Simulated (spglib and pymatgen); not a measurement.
Space group Imma (No. 74); a = 5.8290 Å, b = 8.1839 Å, c = 5.8464 Å, α = β = γ = 90.00°

```json
[
 {"atom": "Sr", "site": "4e", "symmetry": "mm2", "x": "0.0000", "y": "0.2500", "z": "0.5105"},
 {"atom": "Zr", "site": "4a", "symmetry": "2/m..", "x": "0.0000", "y": "0.0000", "z": "0.0000"},
 {"atom": "O", "site": "4e", "symmetry": "mm2", "x": "0.0000", "y": "0.2500", "z": "0.0820"},
 {"atom": "O", "site": "8g", "symmetry": ".2.", "x": "0.2500", "y": "0.5450", "z": "0.2500"}
]
```

**Question.** Which reflections appear in the electron diffraction pattern down [101]?

**Answer.** one of each Friedel pair, out to 0.77 1/Å (kinematic intensities, thin crystal, no double diffraction; above 0.5 % of the strongest):

```json
[
 {"hkl": "1 0 -1", "g (1/Å)": "0.242", "d (Å)": "4.128", "I (%)": "2.8"},
 {"hkl": "020", "g (1/Å)": "0.244", "d (Å)": "4.092", "I (%)": "1.9"},
 {"hkl": "1 2 -1", "g (1/Å)": "0.344", "d (Å)": "2.906", "I (%)": "78"},
 {"hkl": "1 -2 -1", "g (1/Å)": "0.344", "d (Å)": "2.906", "I (%)": "78"},
 {"hkl": "2 0 -2", "g (1/Å)": "0.485", "d (Å)": "2.064", "I (%)": "100"},
 {"hkl": "040", "g (1/Å)": "0.489", "d (Å)": "2.046", "I (%)": "85"},
 {"hkl": "2 2 -2", "g (1/Å)": "0.543", "d (Å)": "1.843", "I (%)": "2.0"},
 {"hkl": "2 -2 -2", "g (1/Å)": "0.543", "d (Å)": "1.843", "I (%)": "2.0"},
 {"hkl": "1 4 -1", "g (1/Å)": "0.546", "d (Å)": "1.833", "I (%)": "1.2"},
 {"hkl": "1 -4 -1", "g (1/Å)": "0.546", "d (Å)": "1.833", "I (%)": "1.2"},
 {"hkl": "2 4 -2", "g (1/Å)": "0.688", "d (Å)": "1.453", "I (%)": "37"},
 {"hkl": "2 -4 -2", "g (1/Å)": "0.688", "d (Å)": "1.453", "I (%)": "37"},
 {"hkl": "060", "g (1/Å)": "0.733", "d (Å)": "1.364", "I (%)": "0.6"},
 {"hkl": "3 2 -3", "g (1/Å)": "0.767", "d (Å)": "1.304", "I (%)": "19"},
 {"hkl": "3 -2 -3", "g (1/Å)": "0.767", "d (Å)": "1.304", "I (%)": "19"}
]
```

Coordinates from mp-1080575 of the Materials Project (computed, not measured). Analysis: spglib and pymatgen, 0.01 Å.
